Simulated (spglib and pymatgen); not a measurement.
Er(AlC)3: a form to analyse

Given:

```
Er(AlC)3
1.0
    3.40229     0.00000     0.00000
   -1.70115     2.94647     0.00000
    0.00000     0.00000    17.15306
Er Al C
2 6 6
Direct
  0.00000   0.00000   0.00000
  0.00000   0.00000   0.50000
  0.66667   0.33333   0.86657
  0.33333   0.66667   0.13343
  0.33333   0.66667   0.36657
  0.66667   0.33333   0.63343
  0.66667   0.33333   0.25000
  0.33333   0.66667   0.75000
  0.66667   0.33333   0.40782
  0.33333   0.66667   0.59218
  0.33333   0.66667   0.90782
  0.66667   0.33333   0.09218
  0.66667   0.33333   0.75000
  0.33333   0.66667   0.25000
```

Determine the space group and list the independent atoms.

Hexagonal, point group 6/mmm, Pearson symbol hP14; the primitive cell holds 14 atoms. Sites, in one of the equivalent choices of origin:

Space group P6₃/mmc (No. 194); a = b = 3.402 Å, c = 17.153 Å, α = β = 90.00°, γ = 120.00°

| atom | site | symmetry | x | y | z |
|---|---|---|---|---|---|
| Er | 2a | -3m. | 0.0000 | 0.0000 | 0.0000 |
| Al | 4f | 3m. | 0.3333 | 0.6667 | 0.1334 |
| Al | 2d | -6m2 | 0.6667 | 0.3333 | 0.2500 |
| C | 4f | 3m. | 0.6667 | 0.3333 | 0.0922 |
| C | 2c | -6m2 | 0.3333 | 0.6667 | 0.2500 |

The structure is the DFT-relaxed one (GGA, GGA+U or r2SCAN) of Materials Project entry mp-1104636. Worked out with spglib and pymatgen to 0.01 Å.
